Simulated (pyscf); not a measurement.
H₃C–O–CH=O → H₂C=O + H₂C=O, an elimination (singlet surface; C–H, C–O broken, C–H formed). PySCF, gas phase, ωB97X-D3(BJ)/def2-SVP geometries. MP2 and CC: frozen core, UHF for open shells. ΔMP2 is the change of the MP2 total energy from the triple- to the quadruple-zeta basis. Energies in kcal/mol from the reactant's lowest minimum found.

AM1 to PM7: differences of heats of formation from MOPAC. 

Q: In single points AM1 puts the saddle at 95.4 kcal/mol and the reaction energy at +26.9 kcal/mol. Should these be trusted to within a few kcal/mol? Compare with CCSD(T)/def2-TZVPP + ΔMP2(QZVPP).

A: CCSD(T)/def2-TZVPP + ΔMP2(QZVPP) gives ΔE‡ = 80.7 kcal/mol and ΔE = +37.1 kcal/mol. AM1 lies 14.7 kcal/mol over it in the barrier and 10.2 kcal/mol under it in the reaction energy, so on this step it does not hold to within 3.0 kcal/mol. CCSD(T)/def2-TZVPP + ΔMP2(QZVPP) has limits of its own. On the product side the descent ends in a complex, 4.7 kcal/mol under the separated species and 47.5 kcal/mol under the saddle at ωB97X-D3(BJ)/def2-TZVP. The same reactants have a lower exit, to H₃C–O–CH=O (barrier +55.4 kcal/mol at ωB97M-D3(BJ), against +80.6 kcal/mol here). H₃C–O–CH=O lies 17.0 kcal/mol over its isomer H₃C–C(=O)–OH, and others may lie lower still (electronic energy, ωB97M-D3(BJ)). This is the saddle that the search found; another between the same sides may lie lower. The CCSD(T) − MP2 part came from the unnamed code, without density fitting, on the same reference.
